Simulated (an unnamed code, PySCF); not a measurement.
Breaking a bond: NaH, singlet.

- UCCSD = CCSD on UHF/aug-cc-pVQZ, frozen core in the unnamed code
- FCI = full CI/aug-cc-pVQZ, frozen core (unnamed code)
- RKS-B3LYP/3-21G = restricted B3LYP/3-21G run with PySCF
- RHF/STO-3G = PySCF with restricted Hartree-Fock/STO-3G

Energies are in mEh, each relative to the lowest point of its own curve near equilibrium.

```tsv
R / Å	UCCSD	FCI	RKS-B3LYP/3-21G	RHF/STO-3G
1.41	41.5	41.5	34.7	…
1.53	20.9	20.9	17.2	…
1.64	9.5	9.5	7.6	0.0
1.70	5.5	5.5	4.3	…
1.76	2.8	2.8	2.0	3.1
1.82	1.0	1.0	…	7.2
1.89	0.1	0.1	0.0	13.7
1.93	0.0	0.0	0.0	18.1
1.98	0.2	0.2	0.5	24.2
2.07	1.5	1.5	2.0	36.2
2.22	5.4	5.4	6.4	58.5
2.37	10.6	10.5	12.2	81.8
2.53	16.9	16.8	19.2	106.0
2.85	30.0	29.8	34.1	149.0
3.13	40.6	40.4	46.7	178.8
3.45	50.9	50.8	59.7	204.3
3.78	59.0	58.9	71.2	223.1
4.19	65.5	65.5	…	239.5
4.63	68.9	69.0	93.2	251.9
5.15	70.6	70.7	102.4	…
5.66	71.2	71.3	109.2	270.6
6.69	71.5	71.6	117.6	282.5
7.53	71.5	71.6	121.1	289.6
```

Problem. Some entries are withheld; supply them.

Solution. 
- 1.41, RHF/STO-3G: 23.3
- 1.53, RHF/STO-3G: 5.3
- 1.70, RHF/STO-3G: 0.6
- 1.82, RKS-B3LYP/3-21G: 0.6
- 4.19, RKS-B3LYP/3-21G: 83.1
- 5.15, RHF/STO-3G: 262.6

The unrestricted determinant behind UCCSD is spin-contaminated at 2.37 to 7.53 Å (<S²> up to 1.0, against 0.00 for a pure singlet). With two correlated electrons CCSD is exact in the basis where it finds the lowest root (UCCSD). The restricted form behind RKS-B3LYP/3-21G, RHF/STO-3G keeps the bonding electrons paired and can't separate into open-shell fragments.
